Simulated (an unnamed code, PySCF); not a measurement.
This unnamed-code input computes a PBE/def2-TZVPD energy:

Input for the unnamed code:
```yaml
crystal:
  periodic: [false, false, false]
  atoms:
    - {symbol: Si, position_ang: [0.00745665, -0.03441477, 0.64281757]}
    - {symbol: Br, position_ang: [-1.20138404, -1.73226734, -0.16477126]}
    - {symbol: Br, position_ang: [2.10477052, -0.16420213, -0.11917239]}
    - {symbol: Br, position_ang: [-0.90636913, 1.91023537, 0.02681663]}
basis:
  gaussian:
    orbitals: def2-TZVPD
hamiltonian:
  xc: {name: PBE}
magnetization: {spin_polarized: true, initial_magnetization: 1}
output: {forces: true}
```

Q: Write an input for the same energy in PySCF and say what it gives.

A: 
```python
from pyscf import gto, scf, dft

mol = gto.M(
    atom='''
    Si    0.00745665   -0.03441477    0.64281757
    Br   -1.20138404   -1.73226734   -0.16477126
    Br    2.10477052   -0.16420213   -0.11917239
    Br   -0.90636913    1.91023537    0.02681663
    ''',
    basis='def2-tzvpd',
    charge=0,
    spin=1,
    verbose=4,
)

mf = dft.UKS(mol, xc='pbe').density_fit(auxbasis='def2-universal-jkfit')
mf.grids.level = 3
mf.conv_tol = 1e-9
mf.max_cycle = 100
mf.max_memory = 1500
mf.kernel()
if not mf.converged:
    mf = mf.newton()
    mf.kernel(mf.make_rdm1())
for _ in range(2):
    mo, _, stable, _ = mf.stability(return_status=True)
    if stable:
        break
    mf.kernel(mf.make_rdm1(mo, mf.mo_occ))
mf.analyze()
```
It gives -8010.77299 Eh, and the unnamed code -8010.77293 Eh, a difference of 0.06 mEh, from the treatment of integrals and grids.

It need not be the lowest isomer of its formula.
